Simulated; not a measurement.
## RbNaZnSe2: complex band structure

Wanted: the relaxed cell of RbNaZnSe2, its band edges and its decay constants. It is built by putting Rb for Li, Se for S in the NaLiZnS2 structure of space group P3m1, with the volume rescaled by atomic radii. The parent structure comes from the Materials Project.

Method: r2SCAN DFT, plane waves, PAW files, in the first sound run; inputs show where later runs differ.

This is a report of a sequence of runs, with most program output left out.

The structure was built from a prototype and need not be the compound's stable phase.

### 1. Starting point

It takes space group P3m1 (No. 156, trigonal). The conventional cell has a = 4.454 Å, b = 4.454 Å, c = 7.633 Å, α = 90.00°, β = 90.00°, γ = 120.00°. Nearest to Na lie 6 Se at 3.18 to 3.41 Å. Nearest to Rb lie 4 Se at 2.65 to 2.88 Å. Nearest to Zn lie 4 Se at 2.59 to 2.74 Å. Nearest to Se lie 3 Zn at 2.74 Å and 1 Rb at 2.88 Å and 3 Na at 3.41 Å. Se has 1 Zn at 2.59 Å and 3 Rb at 2.65 Å and 3 Na at 3.18 Å nearest. It derives from NaLiZnS2. Rb for Li, Se for S in the NaLiZnS2 structure of space group P3m1. Farther neighbours and most contacts between anions are not listed.

### 2. Cell and atoms at rest

The substituted atoms don't fit the parent's cell, so cell and atoms relax together. A small smearing keeps the run stable in case the gap closes on the way.

Input file input.yaml:

```yaml
crystal:
  lattice:
    - [4.4544340714, 0.0, 0.0]
    - [-2.2272170357, 3.8576530653, 0.0]
    - [0.0, 0.0, 7.6333400785]
  atoms:
    - { symbol: Na, position: [0.0, 0.0, 0.026164] }
    - { symbol: Rb, position: [0.3333333333, 0.6666666667, 0.356647] }
    - { symbol: Zn, position: [0.6666666667, 0.3333333333, 0.611634] }
    - { symbol: Se, position: [0.3333333333, 0.6666666667, 0.733812] }
    - { symbol: Se, position: [0.6666666667, 0.3333333333, 0.271743] }
kpoints:
  mp_grid: { grid: [6, 6, 4] }
scf:
  occupations: { method: gaussian, width: 0.03 }
hamiltonian:
  xc: r2scan
output:
  forces: true
  stress: true
relax:
  f_tol: 0.02
  max_steps: 60
  cell: {}
```

On the command line:

```
$ dft run input.yaml --threads 2 --pin off --max-ram 4096MiB --backend cpu --events-out ev --progress --plain --runs-dir out
```

It took 2.1 min on 2 threads of Intel Xeon Platinum 8488C (Sapphire Rapids), shared host; peak memory 0.84 GiB; 4.1 min of CPU time.

Relaxation path:

| step | energy less that of the first step (eV) | largest force component (eV/Å) | pressure (GPa) | volume (Å³) |
| --- | --- | --- | --- | --- |
| 1 | 0.0000 | 1.7967 | 8.67 | 131.17 |
| 2 | -0.8810 | 0.4964 | 2.21 | 143.90 |
| 3 | -1.0717 | 0.4093 | 0.56 | 147.30 |
| 4 | -1.2134 | 0.4114 | -0.15 | 147.42 |
| 5 | -1.3664 | 0.2950 | 0.04 | 148.01 |
| 6 | -1.3236 | 0.9452 | 0.73 | 151.67 |
| 7 | -1.3940 | 0.2388 | -0.24 | 150.81 |
| 8 | -1.4054 | 0.0453 | 0.10 | 150.89 |
| 9 | -1.4058 | 0.0879 | 0.04 | 152.15 |
| 10 | -1.4074 | 0.0467 | -0.01 | 152.50 |
| 11 | -1.4079 | 0.0067 | 0.02 | 152.35 |
| 12* | -1.4137 | 0.0070 | 0.04 | 152.35 |
| 13 | -1.4138 | 0.0023 | 0.00 | 152.70 |
| 14* | -1.4138 | 0.0023 | 0.00 | 152.70 |

Relaxation steps marked * repeat the geometry before them on a plane-wave basis chosen anew for their cell, so energy and pressure can jump there. Relaxation step 6 was tried and not accepted.

Forces are held to the 6 operations that the run works with; a distortion that breaks them can't arise in this run.

| cell as run | before | after | change |
| --- | --- | --- | --- |
| a (Å) | 4.454 | 5.151 | +15.6 % |
| b (Å) | 4.454 | 5.151 | +15.6 % |
| c (Å) | 7.633 | 6.647 | -12.9 % |
| volume (Å³/atom) | 26.23 | 30.54 | +16.4 % |

The atoms that moved most (Å, as changes of fractional coordinates times the final cell):

| atom | dx | dy | dz | length |
| --- | --- | --- | --- | --- |
| Se4 | 0.000 | 0.000 | 0.404 | 0.404 |
| Na1 | 0.000 | 0.000 | -0.292 | 0.292 |
| Rb2 | 0.000 | 0.000 | -0.270 | 0.270 |
| Zn3 | 0.000 | 0.000 | 0.124 | 0.124 |
| Se5 | 0.000 | 0.000 | 0.033 | 0.033 |

The relaxed structure:

```cif
data_structure
_symmetry_space_group_name_H-M 'P 1'
_symmetry_Int_Tables_number 1
_cell_length_a 5.1506
_cell_length_b 5.1506
_cell_length_c 6.6467
_cell_angle_alpha 90.000
_cell_angle_beta 90.000
_cell_angle_gamma 120.000
_cell_volume 152.70
loop_
_atom_site_label
_atom_site_type_symbol
_atom_site_fract_x
_atom_site_fract_y
_atom_site_fract_z
_atom_site_occupancy
Na1 Na 0.00000 0.00000 0.98227 1
Rb2 Rb 0.33333 0.66667 0.31605 1
Zn3 Zn 0.66667 0.33333 0.63031 1
Se4 Se 0.33333 0.66667 0.79462 1
Se5 Se 0.66667 0.33333 0.27675 1
```

Numbers from this step:

| Item | Value |
| --- | --- |
| free energy | -19051.8260 eV |
| Fermi energy | 3.723 eV |
| pressure | 5.65e-4 GPa |

The largest force component on a free atom ends at 0.0023 eV/Å.

### 3. Band edges

The energy window and the wavevectors of the next steps follow from the band edges, so these are searched first, off the mesh as well.

Input file input.yaml:

```yaml
crystal:
  lattice:
    - [5.1506177657, 0.0, 0.0]
    - [-2.5753088828, 4.4605658303, 0.0]
    - [0.0, 0.0, 6.6466596349]
  atoms:
    - { symbol: Na, position: [0.0, 0.0, -0.017726476] }
    - { symbol: Rb, position: [0.3333333333, 0.6666666667, 0.3160504711] }
    - { symbol: Zn, position: [0.6666666667, 0.3333333333, 0.6303121785] }
    - { symbol: Se, position: [0.3333333333, 0.6666666667, 0.7946173081] }
    - { symbol: Se, position: [0.6666666667, 0.3333333333, 0.2767465183] }
kpoints:
  mp_grid: { grid: [6, 6, 4] }
  band_path: { path: [VBM, CBM], npoints: 30 }
scf:
  occupations: { method: fixed }
hamiltonian:
  xc: r2scan
output:
  eigenvalues: true
  write_potential: true
  write_density: true
  volumetric_format: npy
```

Elapsed: 39 s, on 2 threads; peak memory 0.77 GiB; 75 s of CPU time.

This step gave:

- Fermi energy: 3.635 eV
- gap on the k-mesh: 0.1690 eV
- gap on path: 0.1690 eV, by band count; negative where bands overlap
- direct gap on path: 0.2531 eV
- edge places on path: 0, 0.7043 1/A along the path

Electronic bands along the path, in eV, zero at the Fermi level (highest filled level under fixed occupations); v1 is the highest filled band, c1 the lowest empty one:

| point | v4 | v3 | v2 | v1 | c1 | c2 | c3 | c4 |
| --- | --- | --- | --- | --- | --- | --- | --- | --- |
| VBM | -1.30 | -0.93 | -0.43 | 0.00 | 1.85 | 4.39 | 4.94 | 4.96 |
| halfway | -1.15 | -0.85 | -0.26 | -0.25 | 1.41 | 4.17 | 4.98 | 5.37 |
| CBM | -0.98 | -0.49 | -0.49 | -0.08 | 0.17 | 4.33 | 4.84 | 4.84 |

The searched edges give 0.169 eV, as on the mesh.

### 4. Decaying states in the gap

This step: r2SCAN DFT, plane waves, PAW files; complex bands by layer matching along the plane's normal.

The same crystal is laid in a cell whose first two vectors span the (101) plane (indices of the standard conventional cell, whose axes can be ordered otherwise than in the bulk input). At fixed energy and wavevector in the plane the solver finds all kz, real and complex. A few wavevectors are listed, (0, 0) and (-0.5, 0) in units of the plane's reciprocal vectors; the slowest state needn't be among them.

Input file input.yaml:

```yaml
crystal:
  lattice:
    - [8.408742336, 0.0, 0.0]
    - [1.577457265, 4.903110436, 0.0]
    - [3.154914529, 1.690292101, 3.70382104]
  atoms:
    - { symbol: Na, position: [0.017726476, 0.0, 0.982273524] }
    - { symbol: Rb, position: [0.6839495289, 0.3333333333, 0.6493838044] }
    - { symbol: Zn, position: [0.3696878215, 0.6666666667, 0.2969788452] }
    - { symbol: Se, position: [0.2053826919, 0.3333333333, 0.1279506414] }
    - { symbol: Se, position: [0.7232534817, 0.6666666667, 0.943413185] }
kpoints:
  mp_grid: { grid: [6, 6, 6] }
scf:
  occupations: { method: fixed }
hamiltonian:
  xc: r2scan
output:
  eigenvalues: true
  transmission:
    leads: [[0, 0]]
    kpoints: [[0.0, 0.0], [-0.5, 0.0]]
    e_range: [-1.0, 1.17]
    de: 0.05
```

Elapsed: 2.3 min, on 2 threads; peak memory 1.6 GiB.

This step gave:

```
free energy                                               : -19051.8267 eV
gap on the k-mesh                                         : 0.1695 eV
level to which the leads are filled                       : 0.08477 eV from the Fermi level
decay constant at the filling level, zone centre          : 0.04061 Å⁻¹
decay constant at the filling level, slowest listed point : 0.0406 Å⁻¹
```

K parallel (0, 0); values up to 1.5 1/Å, a degenerate pair printed once or twice; energies at which all values exceed this have no row. The Im kz of the slowest decaying states by energy, zero at the highest filled level on the SCF mesh:

| energy (eV) | decay 1 (Å⁻¹) | decay 2 (Å⁻¹) | decay 3 (Å⁻¹) | decay 4 (Å⁻¹) |
| --- | --- | --- | --- | --- |
| -1.000 | 0.164 | 0.428 | 0.701 | 0.797 |
| -0.850 | 0.129 | 0.244 | 0.301 | 0.393 |
| -0.700 | 0.206 | 0.254 | 0.323 | 0.351 |
| -0.550 | 0.195 | 0.202 | 0.285 | 0.291 |
| -0.400 | 0.0800 | 0.287 | 0.349 | 0.679 |
| -0.250 | 0.119 | 0.346 | 0.397 | 0.689 |
| -0.100 | 0.193 | 0.228 | 0.375 | 0.433 |
| 0.000 | 0.0492 | 0.250 | 0.349 | 0.388 |
| 0.100 | 0.0406 | 0.293 | 0.398 | 0.425 |
| 0.250 | 0.337 | 0.408 | 0.493 | 0.502 |
| 0.400 | 0.369 | 0.414 | 0.513 | 0.556 |
| 0.550 | 0.391 | 0.416 | 0.530 | 0.597 |
| 0.700 | 0.407 | 0.415 | 0.545 | 0.630 |
| 0.850 | 0.412 | 0.419 | 0.558 | 0.643 |
| 1.000 | 0.406 | 0.428 | 0.570 | 0.632 |
| 1.150 | 0.398 | 0.433 | 0.581 | 0.621 |

K parallel (0, 0). The Re kz of states that move upwards by energy, zero at the highest filled level on the SCF mesh:

| energy (eV) | channel 1 (Å⁻¹) | channel 2 (Å⁻¹) | channel 3 (Å⁻¹) |
| --- | --- | --- | --- |
| -1.000 | -0.478 | -0.143 | -0.0507 |
| -0.950 | -0.421 | - | - |
| -0.850 | -0.324 | - | - |
| -0.800 | -0.278 | - | - |
| -0.700 | -0.191 | - | - |
| -0.650 | -0.151 | - | - |
| -0.550 | -0.0765 | - | - |
| -0.500 | -0.0252 | - | - |
| -0.400 | -0.418 | 0.293 | - |
| -0.350 | -0.335 | 0.380 | - |
| -0.250 | -0.207 | 0.553 | - |
| -0.200 | -0.147 | 0.662 | - |
| -0.100 | -0.0332 | - | - |
| -0.050 | - | - | - |
| 0.000 | - | - | - |
| 0.050 | - | - | - |
| 0.100 | - | - | - |
| 0.200 | 0.0306 | - | - |
| 0.250 | 0.0521 | - | - |
| 0.350 | 0.0844 | - | - |
| 0.400 | 0.0986 | - | - |
| 0.500 | 0.125 | - | - |
| 0.550 | 0.138 | - | - |
| 0.650 | 0.163 | - | - |
| 0.700 | 0.175 | - | - |
| 0.800 | 0.200 | - | - |
| 0.850 | 0.212 | - | - |
| 0.950 | 0.236 | - | - |
| 1.000 | 0.249 | - | - |
| 1.100 | 0.274 | - | - |
| 1.150 | 0.287 | - | - |

K parallel (-0.5, 0); values up to 1.5 1/Å, a degenerate pair printed once or twice; energies at which all values exceed this have no row. The Im kz of the slowest decaying states by energy, zero at the highest filled level on the SCF mesh:

| energy (eV) | decay 1 (Å⁻¹) | decay 2 (Å⁻¹) | decay 3 (Å⁻¹) | decay 4 (Å⁻¹) |
| --- | --- | --- | --- | --- |
| -1.000 | 0.255 | 0.442 | 0.856 | 0.872 |
| -0.850 | 0.148 | 0.167 | 0.171 | 0.368 |
| -0.700 | 0.167 | 0.211 | 0.219 | 0.341 |
| -0.550 | 0.198 | 0.239 | 0.399 | 0.535 |
| -0.400 | 0.367 | 0.444 | 0.573 | 0.769 |
| -0.250 | 0.255 | 0.446 | 0.477 | 0.530 |
| -0.100 | 0.353 | 0.485 | 0.497 | 0.502 |
| 0.000 | 0.00403 | 0.404 | 0.476 | 0.500 |
| 0.100 | 0.202 | 0.446 | 0.455 | 0.511 |
| 0.250 | 0.305 | 0.431 | 0.493 | 0.522 |
| 0.400 | 0.370 | 0.416 | 0.521 | 0.529 |
| 0.550 | 0.404 | 0.418 | 0.533 | 0.537 |
| 0.700 | 0.393 | 0.455 | 0.534 | 0.545 |
| 0.850 | 0.380 | 0.484 | 0.534 | 0.547 |
| 1.000 | 0.365 | 0.509 | 0.532 | 0.544 |
| 1.150 | 0.343 | 0.528 | 0.529 | 0.536 |

At the listed wavevectors the last open channel is at -0.05 eV and the next at +0.20 eV on the grid. At +0.10 eV, the grid energy nearest the filling level (the middle of the gap on the SCF mesh), the slowest state at the listed wavevectors decays with κ = 0.0406 Å⁻¹, its amplitude falling by e over 25 Å. Through 1 nm of this crystal that state's transmission falls by exp(−2 × 0.0406 Å⁻¹ × 10 Å) = 0.44.

### 5. Decay over the two-dimensional zone

The listed points could miss the slowest state, so one energy near mid-gap is solved on a mesh of 4×8.

Edit input.yaml of step 4 so:

```diff
@@ -19,6 +19,2 @@
   eigenvalues: true
-  transmission:
-    leads: [[0, 0]]
-    kpoints: [[0.0, 0.0], [-0.5, 0.0]]
-    e_range: [-1.0, 1.17]
-    de: 0.05
+  transmission: { leads: [[0, 0]], kmesh: [4, 8], e_range: [0.08, 0.09], de: 0.05 }
```

The job ended after 95 s (2 threads; peak memory 1.9 GiB; 3 min of CPU time).

Numbers from this step:

```yaml
least_decay_constant_on_the_mesh: 0.0445 Å⁻¹
```

Slowest decay constant (1/Å; 0 where a channel is open) over k1 and k2. At 0.0800 eV from the Fermi level.

Ten even steps from '0' (0.044) to '9' (0.312):
```
8989
7788
6735
5707
6537
7887
8989
7878
```
Columns: k1 (b1) from -0.5 to 0.25; rows upwards: k2 (b2) from -0.5 to 0.375.

The least value on the mesh is 0.0445 Å⁻¹ at +0.08 eV. At that energy the listed points give about 0.0437 Å⁻¹ by interpolation, so the mesh holds no clearly slower state.

### 6. A check of the settings

This step: r2SCAN DFT, plane waves, PAW files; complex bands by layer matching along the plane's normal; changed: basis.ecutrho_ratio = 12, scf.lower_state_search = "light", magnetization = {"spin_polarized": true}.

This run repeats an earlier one, its twin (the complex run, plane (101)), with three settings changed (scf.lower_state_search, basis.ecutrho_ratio, magnetization.spin_polarized; files written aside). It is meant to test how the run responds, whether the cutoff of the density is converged and whether spin polarisation matters. Where the input is shown as a difference, that is against the step before, not the twin.

Edit input.yaml of step 5 so:

```diff
@@ -15,2 +15,3 @@
   occupations: { method: fixed }
+  lower_state_search: light
 hamiltonian:
@@ -19,2 +20,10 @@
   eigenvalues: true
-  transmission: { leads: [[0, 0]], kmesh: [4, 8], e_range: [0.08, 0.09], de: 0.05 }
+  transmission:
+    leads: [[0, 0]]
+    kpoints: [[0.0, 0.0], [-0.5, 0.0]]
+    e_range: [-1.0, 1.17]
+    de: 0.05
+basis:
+  ecutrho_ratio: 12
+magnetization:
+  spin_polarized: true
```

Elapsed: 4.7 min, on 2 threads; peak memory 2.9 GiB; 7.6 min of CPU time.

Numbers from this step:

| Property | Result |
| --- | --- |
| free energy | -19051.8269 eV |
| level to which the leads are filled | 0.08473 eV from the Fermi level |

Spin up, k parallel (0, 0); values up to 1.5 1/Å, a degenerate pair printed once or twice; energies at which all values exceed this have no row. Im kz of the slowest decaying states against energy, zero at the highest filled level on the SCF mesh:

| energy (eV) | decay 1 (Å⁻¹) | decay 2 (Å⁻¹) | decay 3 (Å⁻¹) | decay 4 (Å⁻¹) |
| --- | --- | --- | --- | --- |
| -1.000 | 0.165 | 0.428 | 0.701 | 0.797 |
| -0.850 | 0.129 | 0.244 | 0.301 | 0.393 |
| -0.700 | 0.206 | 0.254 | 0.323 | 0.351 |
| -0.550 | 0.195 | 0.202 | 0.285 | 0.291 |
| -0.400 | 0.0800 | 0.287 | 0.349 | 0.679 |
| -0.250 | 0.119 | 0.346 | 0.397 | 0.689 |
| -0.100 | 0.193 | 0.228 | 0.375 | 0.433 |
| 0.000 | 0.0493 | 0.250 | 0.349 | 0.388 |
| 0.100 | 0.0406 | 0.293 | 0.398 | 0.425 |
| 0.250 | 0.337 | 0.408 | 0.493 | 0.502 |
| 0.400 | 0.369 | 0.414 | 0.513 | 0.556 |
| 0.550 | 0.391 | 0.416 | 0.530 | 0.597 |
| 0.700 | 0.407 | 0.415 | 0.545 | 0.630 |
| 0.850 | 0.412 | 0.419 | 0.558 | 0.643 |
| 1.000 | 0.406 | 0.428 | 0.570 | 0.632 |
| 1.150 | 0.398 | 0.433 | 0.581 | 0.621 |

(Continued in part 2 of 2.)

[Logs are printed without paths, hosts, clocks, repeated set-up lines and the standing remarks that a program may print on its own settings, such as how far it seeks lower states.]

[Hosts, paths, dates, database ids (printed as entryN), source tags and the programs' standing remarks are cut or masked in the printed files.]
